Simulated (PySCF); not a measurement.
Gas-phase reaction: CCl4 + CH2CHF → 2 CHCl + CHCl2F

Computed with PySCF and rigid-rotor harmonic-oscillator thermochemistry at 1 bar. † marks an energy on the PBE0/def2-TZVP geometry and frequencies; other levels use their own. CCSD(T) freezes the core. 6-31G* has spherical d functions here. All species are closed-shell singlets. B3LYP is the form with VWN-RPA correlation. CCSD(T) isn't extrapolated to the basis-set limit; its ΔH°(298 K) is 600.3 kJ in def2-SVP and 575.6 kJ in def2-TZVPP. The harmonic model lacks anharmonicity and excited electronic states, which grow with temperature; levels with a mode under 35 cm⁻¹ are left out. Warning, large T1 diagnostic: CHCl (CCSD(T)/def2-SVP†).

```tsv
level	ΔE electronic, kJ	ΔH°(298 K), kJ	ΔS°(298 K), J/K	ΔG°(1200 K), kJ
B3LYP/6-31G*	607	587	201	350
BLYP/def2-TZVP†	568	548	201	312
CCSD(T)/def2-SVP†	620	600	201	364
HF/6-31G*	534	513	204	270
PBE/def2-SVP	650	631	200	396
PBE/def2-TZVP†	615	596	201	359
PBE0/def2-QZVP†	623	603	201	367
PBE0/def2-TZVP	624	605	201	368
r2SCAN/def2-TZVP†	626	606	201	370
ωB97M-V/def2-TZVP†	606	587	201	350
ωB97X-V/def2-TZVP†	611	592	201	355
```
ΔH° is lowest at HF/6-31G* and highest at PBE/def2-SVP. No reference value is set beside these.
